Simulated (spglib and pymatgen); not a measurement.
Simulated powder pattern, Cu Kα, λ = 1.54184 Å (kinematic, ideal powder, no thermal factors, no anomalous dispersion; the 14 strongest lines at most, above 1 %, up to 2θ = 90°):

| 2θ (°) | I/Imax (%) |
|---|---|
| 24.80 | 16 |
| 33.30 | 100 |
| 43.67 | 40 |
| 44.59 | 13 |
| 50.86 | 2.4 |
| 51.69 | 4.7 |
| 56.00 | 23 |
| 64.18 | 25 |
| 69.23 | 2.0 |
| 69.92 | 1.9 |
| 73.58 | 20 |
| 74.92 | 9.5 |
| 80.20 | 6.6 |
| 86.18 | 2.4 |

**Question.** To which candidate does the pattern belong?
A. ErGa, Cmcm (No. 63), a = 4.2876 Å, b = 10.6686 Å, c = 4.0043 Å, α = β = γ = 90.00°
B. GaSe, P6₃/mmc (No. 194), a = b = 3.7726 Å, c = 16.5256 Å, α = β = 90.00°, γ = 120.00°
C. GaS, R-3m, hexagonal axes (No. 166), a = b = 3.6036 Å, c = 23.9679 Å, α = β = 90.00°, γ = 120.00°
D. ErGa2, P6/mmm (No. 191), a = b = 4.1459 Å, c = 4.0641 Å, α = β = 90.00°, γ = 120.00°

**Answer.** D, ErGa2, P6/mmm (No. 191), a = b = 4.1459 Å, c = 4.0641 Å, α = β = 90.00°, γ = 120.00°

Other candidates: GaS, DFT-relaxed, Materials Project mp-9889; ErGa, DFT-relaxed, Materials Project mp-1018077; GaSe, DFT-relaxed, Materials Project mp-1943.

Structure: Materials Project mp-2422, relaxed with DFT. (spglib and pymatgen; tolerance 0.01 Å.)
